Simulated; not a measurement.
# 1T-TiSTe monolayer in a perpendicular field, part 3 of 4

What dipole does a perpendicular field induce in the 1T-TiSTe monolayer? A positive field points along +c.

Plane-wave DFT, PBE-D3(BJ), built-in PAW (the session's first sound run).

So far. Step 7 (Atoms held, field -0.3 V/Å): The dipole is -0.127 e·Å, -0.0973 e·Å from its value without field.

### 8. Response, atoms held

This step: plane-wave DFT, PBE-D3(BJ), built-in PAW; response to a field along the normal, atoms held.

The dipoles give the slope, and the difference of two potentials shows where the field is screened.

This step gave:

| Property | Result |
| --- | --- |
| equivalent conductor thickness p/(ε₀AE) | 5.435 Å |
| distance between the outer atoms | 3.152 Å |

The dipole of the cell by applied field:

```
applied field (V/Å)  dipole of the cell (e·Å)
             -0.300                    -0.127
             -0.100                   -0.0626
              0.000                   -0.0301
              0.100                   0.00239
              0.500                     0.133
```

Local field over the applied field, running mean. From the potentials at -0.1 and 0.1 V/Å; running mean over 2.5 Å. Table of local field over applied field by z:

z (Å), local field over applied field and a bar:
```
      4.5      0.997 ##############################
      5.0      0.992 ##############################
      5.5      0.977 #############################
      6.0      0.940 ############################
      6.5      0.859 ##########################
      7.0      0.722 #####################
      7.5      0.554 ################
      8.0      0.378 ###########
      8.5      0.215 ######
      9.0      0.094 ##
      9.5      0.044 #
     10.0      0.029 
     10.5      0.025 
     11.0      0.040 
     11.5      0.075 ##
     12.0      0.149 ####
     12.5      0.283 ########
     13.0      0.456 #############
     13.5      0.635 ###################
     14.0      0.800 ########################
     14.5      0.914 ###########################
     15.0      0.969 #############################
     15.5      0.990 ##############################
     16.0      0.997 ##############################
     16.5      0.999 ##############################
     17.0      1.000 ##############################
```

Electrons, planar mean, per unit field. The induced electron density by z:

```
z (Å)  induced electron density (e/Å³ per V/Å)
  4.5                                   1.2e-5
  5.0                                   3.7e-5
  5.5                                   1.1e-4
  6.0                                   3.0e-4
  6.5                                   7.6e-4
  7.0                                  0.00175
  7.5                                  0.00313
  8.0                                  0.00301
  8.5                                   9.7e-4
  9.0                                   7.6e-4
  9.5                                   5.4e-4
 10.0                                  -5.9e-4
 10.5                                  -6.4e-4
 11.0                                   5.4e-4
 11.5                                  -7.1e-5
 12.0                                  -6.2e-4
 12.5                                 -0.00175
 13.0                                 -0.00378
 13.5                                 -0.00268
 14.0                                 -0.00116
 14.5                                  -4.2e-4
 15.0                                  -1.4e-4
 15.5                                  -4.1e-5
 16.0                                  -1.2e-5
 16.5                                  -3.4e-6
 17.0                                  -9.2e-7
```

By hand: between -0.1 and 0.1 V/Å the dipole changes by 0.06498 e·Å, a slope of 0.3249 e·Å²/V. A perfect conductor of thickness t has p = ε₀AEt, so t = 180.95 × 0.3249 / 10.817 = 5.44 Å (e/ε₀ = 180.95 V·Å, A in Å²).

The induced dipole is that of a conductor 5.44 Å thick.

### 9. Same geometry, cutoff 420 eV, functional LDA

This step: plane-wave DFT, LDA, built-in PAW.

The geometry is kept and the functional is LDA; other changes against the main runs: SCF threshold 1.0e-10 → 1.0e-09 eV, k-mesh 18×18×1 → 6×6×1 and no dispersion term, which doesn't act on the electrons.

The input, input.yaml:

```yaml
crystal:
  lattice:
    - [3.5342152323, 0.0, 0.0]
    - [-1.7671076161, 3.0607201736, 0.0]
    - [0.0, 0.0, 21.1516098716]
  atoms:
    - { symbol: Te, position: [0.6666666667, 0.3333333333, 0.4254995272] }
    - { symbol: Ti, position: [0.0, 0.0, 0.5157222111] }
    - { symbol: S, position: [0.3333333333, 0.6666666667, 0.5745004728] }
kpoints:
  mp_grid: { grid: [6, 6, 1] }
hamiltonian:
  xc: lda
scf:
  occupations: { method: fermi_dirac, width: 0.05 }
  convergence: { dr2_threshold: 1.0e-09 }
efield:
  axis: 3
  dipole_correction: true
  ramp_position: 0.97
  ramp_width: 0.06
  amplitude: 0.1
output:
  write_potential: true
  write_density: true
  volumetric_format: npy
```

Command:

```console
$ dft run input.yaml --threads 2 --pin off --max-ram 3072MiB --backend cpu --events-out ev --progress --plain --runs-dir out
```

Numbers of over 12 decimals in the logs are rounded to 6 here.

Log:

```text
[...]
Crystal: 3 atoms, lattice volume = 228.802 Å³
Basis set: ecut = 420 eV, 4457 PW (Γ)
Bands: 21, of which v1, the nominal top of the filled ones, is band 17 counted from 1 (16 counted from 0)
Symmetry: 6 space group operations
[...]
k-points: 7 of 36 (time reversal used)
[...]
SCF iter   1: F=—  HF=-10150.725551 eV  |F-HF|=—  |Δ(HF+E_count)|=         —  Δρ=2.24e-2  dr2=2.81e0  ethr=3.10e-3  p=0.033 e·Å  D=2.65e-2 V/Å  ΔV_dip=-0.56 eV  dr2_dipole=2.24e-1  V_vac-E_F(+/−)=7.27/5.91 eV  ⟨swp⟩=9.3  Hψ=902  notcnv=0
[...]
SCF iter  11: F=-10150.039743 eV  HF=-10150.039743 eV  |F-HF|=3.95e-10  |Δ(HF+E_count)|=   1.02e-8  Δρ=3.20e-7  dr2=1.95e-10  ethr=2.94e-12  p=0.008 e·Å  D=5.95e-3 V/Å  ΔV_dip=-0.13 eV  dr2_dipole=3.05e-14  V_vac-E_F(+/−)=6.06/4.26 eV  ⟨swp⟩=4.0  Hψ=463  notcnv=0
SCF 1 converged in 11 iterations: F = -10150.039743 eV  dr2 = 1.95e-10
[...]
SCF converged after 11 iterations
Free energy (F): -10150.039743 eV
[...]
Internal energy: -10150.026199 eV  (E = F + TS)
E sigma→0 (E₀):  -10150.032971 eV
Entropy (-TS):   -0.013544 eV (-4.515 meV/atom)
Fermi energy:    -0.869332 eV
Dipole field:    D = 0.005951 V/Å  (p = 0.007524 e·Å, saw-weighted, corrected)
Work function:   not extracted (applied field tilts the vacuum); planar V_es + V_field profile in the machine report
[...]
--- Band table (eV; the first three rows and the last of 7) ---
  k-point 0: bands = [... 13 lower, -3.7803, -3.0027, -0.5633, -0.5633, 0.1813, 0.2873, 0.2873, 2.7374]
  k-point 1: bands = [... 13 lower, -3.7411, -2.5959, -1.9975, -1.0768, -0.3843, 0.5510, 0.5984, 1.7701]
  k-point 2: bands = [... 13 lower, -4.2184, -3.7503, -2.6451, -1.4818, -0.7730, 0.4228, 0.4904, 1.9854]
  k-point 6: bands = [... 13 lower, -5.0125, -3.9936, -3.3961, -3.0902, 0.0530, 0.1813, 0.2454, 1.5738]
```

Elapsed: 1.5 s, on 2 threads of Intel Xeon 6975P-C (Granite Rapids), shared host; peak memory 0.49 GiB; 2.8 s of CPU time.

This step gave:

* energy at zero smearing: -10150.0330 eV
* dipole along the normal: 0.007524 e·Å

The dipole is 0.00752 e·Å.

### 10. Same geometry, cutoff 420 eV, functional LDA (run 2)

The same run in the opposite field.

Edit input.yaml of step 9 so:

```diff
@@ -21,3 +21,3 @@
   ramp_width: 0.06
-  amplitude: 0.1
+  amplitude: -0.1
 output:
```

Log:

```text
[...]
Crystal: 3 atoms, lattice volume = 228.802 Å³
Basis set: ecut = 420 eV, 4457 PW (Γ)
Bands: 21, of which v1, the nominal top of the filled ones, is band 17 counted from 1 (16 counted from 0)
Symmetry: 6 space group operations
[...]
k-points: 7 of 36 (time reversal used)
[...]
--- Band table (eV; the first three rows and the last of 7) ---
  k-point 0: bands = [... 13 lower, -3.7597, -2.9593, -0.5359, -0.5359, 0.1916, 0.3177, 0.3177, 2.7676]
  k-point 1: bands = [... 13 lower, -3.7216, -2.5562, -1.9615, -1.0464, -0.3608, 0.5751, 0.6286, 1.7893]
  k-point 2: bands = [... 13 lower, -4.1935, -3.7327, -2.6048, -1.4477, -0.7522, 0.4565, 0.5198, 2.0185]
  k-point 6: bands = [... 13 lower, -4.9787, -3.9669, -3.3863, -3.0424, 0.0795, 0.2133, 0.2777, 1.6027]
[key lines of the parts left out:]
SCF converged after 11 iterations
Free energy (F): -10150.044737 eV
Fermi energy:    -0.848911 eV
Dipole field:    D = -0.045422 V/Å  (p = -0.057434 e·Å, saw-weighted, corrected)
```

Wall time 1.5 s (2 threads); peak memory 0.49 GiB.

The dipole is -0.0574 e·Å.

### 11. Response at this level

This step: plane-wave DFT, LDA, built-in PAW; response to a field along the normal, atoms held.

The two signs of the field give the slope at this level.

Numbers from this step:

```yaml
equivalent_conductor_thickness_p_eps_0ae: 5.433 Å
```

The induced dipole is that of a conductor 5.43 Å thick.

### 12. Same geometry, cutoff 420 eV, functional PBE

This step: plane-wave DFT, PBE, built-in PAW.

The geometry is kept and the functional is PBE; other changes against the main runs: SCF threshold 1.0e-10 → 1.0e-09 eV, k-mesh 18×18×1 → 6×6×1 and no dispersion term, which doesn't act on the electrons.

Edit input.yaml of step 10 so:

```diff
@@ -12,3 +12,3 @@
 hamiltonian:
-  xc: lda
+  xc: pbe
 scf:
@@ -21,3 +21,3 @@
   ramp_width: 0.06
-  amplitude: -0.1
+  amplitude: 0.1
 output:
```

Log:

```text
[...]
Crystal: 3 atoms, lattice volume = 228.802 Å³
Basis set: ecut = 420 eV, 4457 PW (Γ)
Bands: 21, of which v1, the nominal top of the filled ones, is band 17 counted from 1 (16 counted from 0)
Symmetry: 6 space group operations
[...]
k-points: 7 of 36 (time reversal used)
[...]
--- Band table (eV; the first three rows and the last of 7) ---
  k-point 0: bands = [... 13 lower, -3.5617, -2.7593, -0.2767, -0.2767, 0.4793, 0.5336, 0.5336, 2.9887]
  k-point 1: bands = [... 13 lower, -3.5264, -2.3646, -1.7390, -0.8076, -0.0955, 0.8488, 0.8691, 2.0309]
  k-point 2: bands = [... 13 lower, -3.9777, -3.5387, -2.4210, -1.2309, -0.4773, 0.7222, 0.7799, 2.2421]
  k-point 6: bands = [... 13 lower, -4.7830, -3.7681, -3.1781, -2.8671, 0.3796, 0.4648, 0.5266, 1.8225]
[key lines of the parts left out:]
SCF converged after 11 iterations
Free energy (F): -10384.744111 eV
Fermi energy:    -0.576750 eV
Dipole field:    D = 0.003388 V/Å  (p = 0.004284 e·Å, saw-weighted, corrected)
```

The job ended after 1.5 s (2 threads; peak memory 0.5 GiB; 2.8 s of CPU time).

The dipole is 0.00428 e·Å.

### 13. Same geometry, cutoff 420 eV, functional PBE (run 2)

The same run in the opposite field.

Edit input.yaml of step 12 so:

```diff
@@ -21,3 +21,3 @@
   ramp_width: 0.06
-  amplitude: 0.1
+  amplitude: -0.1
 output:
```

Log:

```text
[...]
Crystal: 3 atoms, lattice volume = 228.802 Å³
Basis set: ecut = 420 eV, 4457 PW (Γ)
Bands: 21, of which v1, the nominal top of the filled ones, is band 17 counted from 1 (16 counted from 0)
Symmetry: 6 space group operations
[...]
k-points: 7 of 36 (time reversal used)
[...]
--- Band table (eV; the first three rows and the last of 7) ---
  k-point 0: bands = [... 13 lower, -3.5404, -2.7152, -0.2484, -0.2484, 0.4909, 0.5649, 0.5649, 3.0201]
  k-point 1: bands = [... 13 lower, -3.5062, -2.3241, -1.7019, -0.7761, -0.0709, 0.8742, 0.9001, 2.0511]
  k-point 2: bands = [... 13 lower, -3.9516, -3.5205, -2.3798, -1.1955, -0.4555, 0.7574, 0.8102, 2.2760]
  k-point 6: bands = [... 13 lower, -4.7483, -3.7407, -3.1677, -2.8179, 0.4073, 0.4979, 0.5602, 1.8520]
[key lines of the parts left out:]
SCF converged after 11 iterations
Free energy (F): -10384.749744 eV
Fermi energy:    -0.555572 eV
Dipole field:    D = -0.047928 V/Å  (p = -0.060602 e·Å, saw-weighted, corrected)
```

Run time: 1.5 s. Hardware: 2 threads; peak memory 0.5 GiB; 2.7 s of CPU time.

The dipole is -0.0606 e·Å.

### 14. Response at this level

This step: plane-wave DFT, PBE, built-in PAW; response to a field along the normal, atoms held.

The induced dipole is that of a conductor 5.43 Å thick.

### 15. Same geometry, cutoff 500 eV, functional r2SCAN

This step: plane-wave DFT, r2SCAN, built-in PAW.

The geometry is kept and the functional is r2SCAN; other changes against the main runs: SCF threshold 1.0e-10 → 1.0e-09 eV, cutoff 420 → 500, k-mesh 18×18×1 → 6×6×1 and no dispersion term, which doesn't act on the electrons.

Edit input.yaml of step 13 so:

```diff
@@ -12,3 +12,3 @@
 hamiltonian:
-  xc: pbe
+  xc: r2scan
 scf:
@@ -21,3 +21,3 @@
   ramp_width: 0.06
-  amplitude: -0.1
+  amplitude: 0.1
 output:
```

Log:

```text
[...]
Crystal: 3 atoms, lattice volume = 228.802 Å³
Basis set: ecut = 500 eV, 5861 PW (Γ), exchange–correlation on 108×108×640 points (64 copies of the dense FFT grid, shifted against one another)
Bands: 21, of which v1, the nominal top of the filled ones, is band 17 counted from 1 (16 counted from 0)
Symmetry: 6 space group operations
[...]
--- Band table (eV; the first three rows and the last of 7) ---
  k-point 0: bands = [... 13 lower, -3.9471, -3.0430, -0.3455, -0.3455, 0.3934, 0.3934, 0.5208, 2.9886]
  k-point 1: bands = [... 13 lower, -3.9175, -2.6428, -1.9220, -0.9543, -0.1254, 0.8087, 0.8767, 2.0372]
  k-point 2: bands = [... 13 lower, -4.3064, -3.9365, -2.7121, -1.4443, -0.4942, 0.7462, 0.7598, 2.2455]
  k-point 6: bands = [... 13 lower, -5.1052, -4.1157, -3.5110, -3.1851, 0.4258, 0.4386, 0.5113, 1.7809]
[key lines of the parts left out:]
SCF converged after 10 iterations
Free energy (F): -10408.469982 eV
Fermi energy:    -0.600051 eV
Dipole field:    D = 0.003244 V/Å  (p = 0.004102 e·Å, saw-weighted, corrected)
```

Run time: 4 s. Hardware: 2 threads; peak memory 0.89 GiB; 7.7 s of CPU time.

The dipole is 0.00410 e·Å.

### 16. Same geometry, cutoff 500 eV, functional r2SCAN (run 2)

The same run in the opposite field.

Edit input.yaml of step 15 so:

```diff
@@ -21,3 +21,3 @@
   ramp_width: 0.06
-  amplitude: 0.1
+  amplitude: -0.1
 output:
```

Log:

```text
[...]
Crystal: 3 atoms, lattice volume = 228.802 Å³
Basis set: ecut = 500 eV, 5861 PW (Γ), exchange–correlation on 108×108×640 points (64 copies of the dense FFT grid, shifted against one another)
Bands: 21, of which v1, the nominal top of the filled ones, is band 17 counted from 1 (16 counted from 0)
Symmetry: 6 space group operations
[...]
--- Band table (eV; the first three rows and the last of 7) ---
  k-point 0: bands = [... 13 lower, -3.9274, -2.9993, -0.3178, -0.3178, 0.4243, 0.4243, 0.5330, 3.0200]
  k-point 1: bands = [... 13 lower, -3.8991, -2.6031, -1.8847, -0.9230, -0.1011, 0.8392, 0.9024, 2.0573]
  k-point 2: bands = [... 13 lower, -4.2804, -3.9202, -2.6709, -1.4087, -0.4731, 0.7819, 0.7897, 2.2777]
  k-point 6: bands = [... 13 lower, -5.0707, -4.0885, -3.5030, -3.1348, 0.4539, 0.4717, 0.5450, 1.8092]
[key lines of the parts left out:]
SCF converged after 11 iterations
Free energy (F): -10408.475583 eV
Fermi energy:    -0.580073 eV
Dipole field:    D = -0.047518 V/Å  (p = -0.060084 e·Å, saw-weighted, corrected)
```

Wall time 4.1 s (2 threads); peak memory 0.88 GiB; 7.9 s of CPU time.

The dipole is -0.0601 e·Å.

### 17. Response at this level

This step: plane-wave DFT, r2SCAN, built-in PAW; response to a field along the normal, atoms held.

The induced dipole is that of a conductor 5.37 Å thick.

### 18. Same geometry, cutoff 420 eV, functional HSE06

This step: plane-wave DFT, HSE06, built-in PAW.

The geometry is kept and the functional is HSE06; other changes against the main runs: SCF threshold 1.0e-10 → 1.0e-09 eV, k-mesh 18×18×1 → 6×6×1 and no dispersion term, which doesn't act on the electrons.

Edit input.yaml of step 16 so:

```diff
@@ -12,3 +12,3 @@
 hamiltonian:
-  xc: r2scan
+  xc: hse06
 scf:
@@ -21,3 +21,3 @@
   ramp_width: 0.06
-  amplitude: -0.1
+  amplitude: 0.1
 output:
```

Log:

```text
[...]
Crystal: 3 atoms, lattice volume = 228.802 Å³
Basis set: ecut = 420 eV, 4457 PW (Γ)
Bands: 21, of which v1, the nominal top of the filled ones, is band 17 counted from 1 (16 counted from 0)
Symmetry: 6 space group operations
[...]
k-points: 7 of 36 (time reversal used)
[...]
k-point 0: bands = [... 13 lower, -4.4467, -3.3789, -0.1408, -0.1408, 0.4666, 0.4666]
  k-point 1: bands = [... 13 lower, -4.4212, -2.9586, -2.1092, -0.9975, 0.1471, 1.1527]
  k-point 2: bands = [... 13 lower, -4.7559, -4.4588, -3.0366, -1.6190, -0.2651, 1.1588]
  k-point 6: bands = [... 13 lower, -5.6310, -4.5724, -3.9442, -3.5636, 0.8438, 0.8787]
  guard bands above this table: 2 of the run's 21 bands. The solve was not asked for them (output.publish_guard_bands: true or output.eigenvalues: true publishes all)
[key lines of the parts left out:]
Free energy (F): -10389.275065 eV
Fermi energy:    -0.393061 eV
Dipole field:    D = 0.002652 V/Å  (p = 0.003353 e·Å, saw-weighted, corrected)
```

Run time: 26 s. Hardware: 2 threads; peak memory 2.7 GiB; 51 s of CPU time.

The dipole is 0.00335 e·Å.

### 19. Same geometry, cutoff 420 eV, functional HSE06 (run 2)

The same run in the opposite field.

Edit input.yaml of step 18 so:

```diff
@@ -21,3 +21,3 @@
   ramp_width: 0.06
-  amplitude: 0.1
+  amplitude: -0.1
 output:
```

Log:

```text
[...]
Crystal: 3 atoms, lattice volume = 228.802 Å³
Basis set: ecut = 420 eV, 4457 PW (Γ)
Bands: 21, of which v1, the nominal top of the filled ones, is band 17 counted from 1 (16 counted from 0)
Symmetry: 6 space group operations
[...]
k-points: 7 of 36 (time reversal used)
[...]
--- Band table (eV; the first three rows and the last of 7) ---
  k-point 0: bands = [... 13 lower, -4.4275, -3.3343, -0.1129, -0.1129, 0.4981, 0.4981]
  k-point 1: bands = [... 13 lower, -4.4033, -2.9181, -2.0707, -0.9653, 0.1716, 1.1835]
  k-point 2: bands = [... 13 lower, -4.7267, -4.4432, -2.9950, -1.5824, -0.2445, 1.1995]
  k-point 6: bands = [... 13 lower, -5.5967, -4.5424, -3.9366, -3.5131, 0.8800, 0.9131]
[...]
[key lines of the parts left out:]
Free energy (F): -10389.280803 eV
Fermi energy:    -0.373856 eV
Dipole field:    D = -0.047995 V/Å  (p = -0.060687 e·Å, saw-weighted, corrected)
```

Wall time 26 s (2 threads); peak memory 2.7 GiB.

The dipole is -0.0607 e·Å.

### 20. Side by side

Times are for 2 threads of Intel Xeon 6975P-C (Granite Rapids), shared host. Results by setting:

```
no.  functional     field  dipole along the normal (e·Å)   time  memory (GiB)
  1         lda   0.1 V/Å                       0.007524  1.5 s          0.49
  2         lda  -0.1 V/Å                       -0.05743  1.5 s          0.49
  3         pbe   0.1 V/Å                       0.004284  1.5 s          0.50
  4         pbe  -0.1 V/Å                       -0.06060  1.5 s          0.50
  5      r2scan   0.1 V/Å                       0.004102    4 s          0.89
  6      r2scan  -0.1 V/Å                       -0.06008  4.1 s          0.88
  7       hse06   0.1 V/Å                       0.003353   26 s           2.7
  8       hse06  -0.1 V/Å                       -0.06069   26 s           2.7
```

### 21. Response at this level

This step: plane-wave DFT, HSE06, built-in PAW; response to a field along the normal, atoms held.

The induced dipole is that of a conductor 5.36 Å thick.

[end of part 3 of 4]

[Logs are printed without paths, hosts, clocks, repeated set-up lines and the standing remarks that a program may print on its own settings, such as how far it seeks lower states.]

[Hosts, paths, dates, database ids (printed as entryN), source tags and the programs' standing remarks are cut or masked in the printed files.]

[Maps of the electrostatic potential energy from the program leave out the sawtooth potential of an applied field or a dipole correction, so their vacuum need not be flat; planar profiles and work functions include it.]
